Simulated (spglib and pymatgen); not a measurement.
**MnNiP: one structure**

An unreduced description of a crystal follows.

```yaml
crystal:
  lattice:
    - [-1.03936, -4.70327, 4.80289]
    - [5.38540, -3.85802, -1.54334]
    - [-3.29669, 0.58094, 5.92141]
  atoms:
    - { symbol: Mn, position: [0.20876, 0.77940, 0.38352] }
    - { symbol: Mn, position: [0.00798, 0.37979, 0.18469] }
    - { symbol: Mn, position: [0.60837, 0.98018, 0.18469] }
    - { symbol: Ni, position: [0.10837, 0.13742, 0.34193] }
    - { symbol: Ni, position: [0.36600, 0.62216, 0.56904] }
    - { symbol: Ni, position: [0.85074, 0.87979, 0.34193] }
    - { symbol: P, position: [0.44170, 0.21312, 0.08430] }
    - { symbol: P, position: [0.60837, 0.37979, 0.58430] }
    - { symbol: P, position: [0.77504, 0.54645, 0.08430] }
```

### Question
What is the symmetry of this crystal? Give space group, standard cell and sites.

### Answer
Hexagonal, point group -6m2, Pearson symbol hP9; the primitive cell holds 9 atoms. Sites, in one of the equivalent choices of origin:

Space group P-62m (No. 189); a = b = 5.854 Å, c = 3.464 Å, α = β = 90.00°, γ = 120.00°

```csv
atom,site,symmetry,x,y,z
Mn,3f,m2m,0.0000,0.6004,0.0000
Ni,3g,m2m,0.7424,0.7424,0.5000
P,1a,-62m,0.0000,0.0000,0.0000
P,2d,-6..,0.3333,0.6667,0.5000
```

Structure: Materials Project mp-975423, relaxed with DFT. Worked out with spglib and pymatgen to 0.01 Å.
